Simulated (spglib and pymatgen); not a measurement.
A powder of Li2VGeO5 is tetragonal.

Simulated powder pattern, Cu Kα, λ = 1.54184 Å (kinematic, ideal powder, no thermal factors, no anomalous dispersion; the 18 strongest lines at most, above 1 %, up to 2θ = 90°):

| 2θ (°) | I/Imax (%) |
|---|---|
| 19.26 | 78 |
| 23.55 | 22 |
| 27.03 | 100 |
| 27.20 | 14 |
| 33.40 | 96 |
| 38.59 | 18 |
| 41.52 | 10 |
| 43.48 | 28 |
| 43.83 | 9.7 |
| 45.71 | 9.5 |
| 48.18 | 9.3 |
| 55.72 | 25 |
| 56.11 | 26 |
| 59.52 | 13 |
| 59.80 | 15 |
| 63.00 | 13 |
| 66.55 | 24 |
| 68.93 | 9.9 |

Problem. Index the lines and give the lattice centring and cell parameters.

Solution. Centring P, a = 6.598 Å, b = 6.598 Å, c = 4.607 Å, α = 90.00°, β = 90.00°, γ = 90.00°. Lines: 19.26° (001), 23.55° (101), 27.03° (200), 27.20° (111), 33.40° (201), 38.59° (220), 41.52° (102), 43.48° (221), 43.83° (112), 45.71° (301), 48.18° (202), 55.72° (400), 56.11° (222), 59.52° (401), 59.80° (312), 63.00° (420), 66.55° (421), 68.93° (213). The structure behind the pattern has space group P4/nmm, origin choice 1 (No. 129); the lines alone need not fix it.

Coordinates from mp-18809 of the Materials Project (computed, not measured). Worked out with spglib and pymatgen to 0.01 Å.
